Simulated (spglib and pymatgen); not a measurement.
## NbIO₂ in Pnma

Space group Pnma (No. 62); a = 21.4195 Å, b = 3.8007 Å, c = 3.9668 Å, α = β = γ = 90.00°

```tsv
atom	site	symmetry	x	y	z
Nb	4c	.m.	0.0656	0.7500	0.4532
I	4c	.m.	0.1720	0.2500	0.5028
O	4c	.m.	0.4282	0.2500	0.4967
O	4c	.m.	0.0315	0.2500	0.5067
```

The cell is strained by -2 % along [111]; perpendicular directions and fractional coordinates are kept.

Q: What space group results, and how do the sites split?

A: Triclinic, point group -1 (order 2, from 8), Pearson symbol aP16. (No energy is implied.) Sites in one of the equivalent settings:

Space group P-1 (No. 2); a = 3.7985 Å, b = 3.9643 Å, c = 21.0178 Å, α = 90.40°, β = 90.39°, γ = 90.07°

```csv
atom,site,symmetry,x,y,z
Nb,2i,1,0.7500,0.4532,0.0656
Nb,2i,1,0.7500,0.0468,0.5656
I,2i,1,0.7500,0.0028,0.3280
I,2i,1,0.2500,0.5028,0.1720
O,2i,1,0.2500,0.4967,0.4282
O,2i,1,0.2500,0.0033,0.9282
O,2i,1,0.7500,0.0067,0.4685
O,2i,1,0.2500,0.5067,0.0315
```

The structure is the DFT-relaxed one (GGA, GGA+U or r2SCAN) of Materials Project entry mp-557685. By spglib and pymatgen, symprec 0.01 Å.
